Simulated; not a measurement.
# Gap against volume in random alloy of the tetragonal HfO2 with Si on Hf sites line, x = 0.25 (96 atoms)

The cell holds 96 atoms: 24 Hf, 64 O and 8 Si. Cell: a = 10.027 Å, b = 9.918 Å, c = 10.533 Å, α = 89.2°, β = 89.1°, γ = 90.8°. It derives from HfO2 (tetragonal HfO2 with Si on Hf sites) and SiO2, repeated 2×2×2. The starting structure: Tetragonal HfO2 with Si on Hf sites: 96 atoms, 8 of 32 Hf sites given to Si at random, cell and internal coordinates interpolated linearly between the end members (Vegard's rule); not relaxed, displaced by a Gaussian of 0.02 Å. Lattice constants are starting values near those of PBE.

Calculated with an electronic-structure code: Kohn-Sham DFT, PBE, PAW (set soft_2), plane waves; cutoff 420 eV, Γ point, fixed occupations. The relaxed cell was scaled evenly and the atoms were relaxed at each volume. The gap is that between the highest filled and the lowest empty Kohn-Sham level on the run's k-points.

| volume (Å³/atom) | gap (eV) |
| --- | --- |
| 9.8169 | 4.454 |
| 10.253 | 4.283 |
| 10.580 | ? |
| 10.908 | 4.163 |
| 11.235 | 4.066 |
| 11.562 | 4.124 |

Task: Fit a straight line in ln V to the rows given and interpolate to the withheld row.

Worked fit:

A volume deformation potential makes the spacing linear in u = ln(V/V0), with V0 = 10.908 Å³ the relaxed volume; v is the spacing.

| u = ln(V/V0) | v (eV) |
| --- | --- |
| -0.105361 | 4.4543 |
| -0.0618754 | 4.2829 |
| 0 | 4.1631 |
| 0.0295583 | 4.0655 |
| 0.0582683 | 4.1239 |

With n = 5: mean u = -0.0158819, mean v = 4.21794, Σ(u − ū)² = 0.017937, Σ(u − ū)(v − v̄) = -0.038908. Slope b = -0.038908 / 0.017937 = -2.1691; intercept a = v̄ − b ū = 4.1835.

At the withheld volume u = -0.03046, and v = a + b u.

Prediction at 10.580: 4.250 eV. The run gave 4.229 eV, so the fit is high by 0.020 eV (0.48 % of the value).

The rows follow a line only loosely (correlation 0.94 in size over all rows, under the 0.97 asked here), so the slope of -2.17 eV is a mean trend and no deformation potential. Among the rows given, the largest miss of the fit is at 11.562, by 0.067 eV (17 % of the range of the table).

Limits: The table spans 16 % in volume, wide for a linear law. Semilocal functionals tend to put gaps under measured ones. Only the Γ point is sampled. Atoms move by up to 1.1 Å in these relaxations, so the structure changes along the series. The mesh needn't hold the band edges. Spin–orbit coupling is left out, which matters for the levels of the heavy elements.

Wall times in the study that this comes from, which may hold more runs than are used here (PBE, Hf3SiO8, 96 atoms, k-mesh 1×1×1, cutoff 420 eV), all on 4 threads of Arm Neoverse V1, shared host:

| run | runs | wall time |
| --- | --- | --- |
| SCF and DOS | 1 | 52 s |
| relaxation of atoms | 5 | 3.5 to 8.1 min each |

[Hosts, paths, dates, database ids (printed as entryN), source tags and the programs' standing remarks are cut or masked in the printed files.]
